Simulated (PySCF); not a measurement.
AlF, SMILES [F][Al] (connectivity only; charge and spin as stated), neutral, multiplicity 1.

Geometry optimised at PBE0-D3(BJ)/def2-TZVPD.

Two levels are set side by side: TDA-PBE/def2-TZVPD (PySCF) and TDA-LC-ωPBE/def2-TZVPD (PySCF). Vertical, same geometry. The lowest singlet is HOMO→LUMO+1 95 % with PBE and HOMO→LUMO 98 % with the other functional; states are paired by order. Differences are taken from unrounded values.

```tsv
quantity	TDA-LC-ωPBE
lowest singlet excitation (eV)	5.62
lowest triplet excitation (TDA) (eV)	2.91
first bright state (f over 0.05) (eV)	5.62
its oscillator strength	0.56
```

What does TDA-PBE give, and how far is it from TDA-LC-ωPBE? (The exact figures need the calculation; the answer reports its results.)


```json
[
 {"quantity": "lowest singlet excitation (eV)", "TDA-PBE": "5.58", "TDA-PBE minus TDA-LC-ωPBE": "-0.04"},
 {"quantity": "lowest triplet excitation (TDA) (eV)", "TDA-PBE": "3.13", "TDA-PBE minus TDA-LC-ωPBE": "0.22"},
 {"quantity": "first bright state (f over 0.05) (eV)", "TDA-PBE": "5.58", "TDA-PBE minus TDA-LC-ωPBE": "-0.04"},
 {"quantity": "its oscillator strength", "TDA-PBE": "0.50", "TDA-PBE minus TDA-LC-ωPBE": "-0.06"}
]
```

Rough cost on one machine, each run with all the roots and properties that it gave: TDA-LC-ωPBE against TDA-PBE within a factor of 2.
